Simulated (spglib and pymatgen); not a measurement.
The cell below is in an arbitrary setting: basis, origin, orientation and order of atoms are not standard.

```cif
data_MnN
_chemical_formula_sum 'Mn1 N1'
_space_group_name_H-M_alt 'P 1'
_space_group_IT_number 1
_cell_length_a 5.18182
_cell_length_b 2.99173
_cell_length_c 5.18182
_cell_angle_alpha 54.736
_cell_angle_beta 33.557
_cell_angle_gamma 30.000
loop_
_space_group_symop_operation_xyz
  'x, y, z'
loop_
_atom_site_label
_atom_site_type_symbol
_atom_site_fract_x
_atom_site_fract_y
_atom_site_fract_z
_atom_site_occupancy
Mn1 Mn 0.38251 0.64064 0.52816 1
N1 N 0.38251 0.39064 0.27816 1
```

Task: Reduce this cell to its standard setting and name the space group.

Result: Cubic, point group -43m, Pearson symbol cF8, zinc blende structure; the primitive cell holds 2 atoms. Sites, in one of the equivalent choices of origin:

Space group F-43m (No. 216); a = b = c = 4.2309 Å, α = β = γ = 90.00°

```
atom  site  symmetry       x       y       z
----  ----  --------  ------  ------  ------
Mn      4a      -43m  0.0000  0.0000  0.0000
N       4c      -43m  0.2500  0.2500  0.2500
```

Structure: Materials Project mp-1009130, relaxed with DFT. (spglib and pymatgen; tolerance 0.01 Å.)
